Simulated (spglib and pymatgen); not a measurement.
Space group C2/c (No. 15); a = 7.6360 Å, b = 7.6417 Å, c = 13.1984 Å, α = 90.00°, β = 90.62°, γ = 90.00°

| atom | site | symmetry | x | y | z |
|---|---|---|---|---|---|
| Fe | 8f | 1 | 0.2502 | 0.4558 | 0.2472 |
| Cu | 4d | -1 | 0.2500 | 0.2500 | 0.5000 |
| H | 8f | 1 | 0.0806 | 0.3290 | 0.0380 |
| H | 8f | 1 | 0.4236 | 0.3331 | 0.0408 |
| O | 8f | 1 | 0.4953 | 0.2499 | 0.0018 |
| F | 8f | 1 | 0.1956 | 0.2030 | 0.2319 |
| F | 8f | 1 | 0.2534 | 0.0772 | 0.6062 |
| F | 8f | 1 | 0.2530 | 0.4673 | 0.1008 |
| F | 4e | 2 | 0.0000 | 0.1014 | 0.7500 |
| F | 4e | 2 | 0.0000 | 0.5084 | 0.2500 |

Primitive lattice vectors (Å):
```
 3.8180  -3.8208   0.0000
 3.8180   3.8208   0.0000
-0.1423   0.0000  13.1976
```

Question: Compute the reciprocal basis b1, b2, b3 (a_i·b_j = 2π δ_ij).

Answer: rows in 1/Å:
```
 0.8228  -0.8222   0.0089
 0.8228   0.8222   0.0089
 0.0000   0.0000   0.4761
```

Zone volume 0.6442 Å⁻³.

Question: How many irreducible k-points remain of a Γ-centred 4×4×2 mesh, with time reversal?

Answer: 14 of 32.

Coordinates from mp-644277 of the Materials Project (computed, not measured). Worked out with spglib and pymatgen to 0.01 Å.
